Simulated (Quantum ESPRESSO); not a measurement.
# How field gradients follow strain in YHSe (P-6m2)

```
CELL_PARAMETERS angstrom
      3.84093     0.00000     0.00000
     -1.92047     3.32634     0.00000
      0.00000     0.00000     3.91555
ATOMIC_POSITIONS crystal
  Y  0.00000 0.00000 0.00000
  H  0.33333 0.66667 0.00000
  Se 0.66667 0.33333 0.50000
```
The cell comes from the Materials Project (a computed structure). It is YHSe in P-6m2; whether this form has been observed was not checked. Stability against distortions was not tested. The run has no spin polarisation.

Isotropic strain: all lattice vectors are scaled together, so the volume changes by about three times as much; fractional positions kept.

Method: field gradients by a PBE PAW density (pw.x of a modified build of Quantum ESPRESSO, JTH datasets) with the all-electron reconstruction of Petrilli and co-workers, 30 Ha, k-mesh 7×7×6 through Γ. Values are those of the named site's first atom. Cores are frozen. Against all-electron runs on small test molecules, this scheme's |Vzz| missed by −3 to +1 % on H. Y, Se had no test against all-electron runs.

Unchanged cell: Vzz Y (a.u.) = 0.307, Vzz H (a.u.) = -0.048, Vzz Se (a.u.) = 0.477.

How do these values move along the path (lattice scale factor: 0.98, 1.02)?


```json
[
 {"lattice scale factor": "0.98", "Vzz Y (a.u.)": "0.311", "Vzz H (a.u.)": "-0.053", "Vzz Se (a.u.)": "0.441"},
 {"lattice scale factor": "1", "Vzz Y (a.u.)": "0.307", "Vzz H (a.u.)": "-0.048", "Vzz Se (a.u.)": "0.477"},
 {"lattice scale factor": "1.02", "Vzz Y (a.u.)": "0.303", "Vzz H (a.u.)": "-0.043", "Vzz Se (a.u.)": "0.510"}
]
```
